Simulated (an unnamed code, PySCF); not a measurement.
Bond stretch in NaH, singlet.

Computed with: UKS-PBE0 = unrestricted PBE0/cc-pVTZ (unnamed code); RMP2 = MP2 on RHF/cc-pVTZ, frozen core (unnamed code); UCCSD(T) = CCSD(T) on UHF/cc-pVTZ, frozen core (unnamed code); RHF/3-21G = restricted Hartree-Fock/3-21G in PySCF.

Energies are in kcal/mol, each relative to the lowest point of its own curve near equilibrium.

```tsv
R / Å	UKS-PBE0	RMP2	UCCSD(T)	RHF/3-21G
1.41	23.0	25.9	25.9	25.6
1.53	11.1	12.9	13.0	13.1
1.63	5.2	6.2	6.4	6.6
1.67	3.6	4.4	4.5	4.7
1.74	1.5	2.1	2.2	2.3
1.81	0.4	0.7	0.8	0.8
1.89	0.0	0.0	0.1	0.1
1.92	0.0	0.0	0.0	0.0
2.00	0.6	0.4	0.3	0.3
2.08	1.6	1.3	1.1	1.1
2.23	4.5	4.0	3.6	4.0
2.37	7.9	7.4	6.7	7.5
2.58	13.6	13.2	12.1	13.9
2.84	20.8	20.9	18.9	22.5
3.12	27.0	28.9	25.7	31.9
3.45	32.3	37.5	32.3	42.4
3.74	35.5	44.3	36.6	50.9
4.23	38.7	53.6	40.9	63.7
4.65	39.9	59.6	42.5	73.2
5.17	40.3	64.6	43.3	83.4
5.64	40.3	66.9	43.6	91.2
6.65	40.4	66.1	43.7	103.5
7.61	40.4	60.3	43.7	110.4
```

At the longest distance, 7.61 Å, RHF/3-21G lies highest above its minimum (110.4 kcal/mol) and UKS-PBE0 lowest (40.4 kcal/mol).

The RMP2 curve passes through a maximum at 5.64 Å and then falls by 6.6 kcal/mol up to the last usable point.

The unrestricted determinant behind UKS-PBE0 is spin-contaminated at 2.84 to 7.61 Å (<S²> up to 1.0, against 0.00 for a pure singlet). The restricted form behind RMP2, RHF/3-21G keeps the bonding electrons paired and can't separate into open-shell fragments. The T1 diagnostic of CCSD on the restricted reference of RMP2 exceeds 0.045 at 2.58 to 7.61 Å. The unrestricted determinant behind UCCSD(T) is spin-contaminated at 2.37 to 7.61 Å (<S²> up to 1.0, against 0.00 for a pure singlet). With two correlated electrons CCSD is exact in the basis where it finds the lowest root (UCCSD(T)).
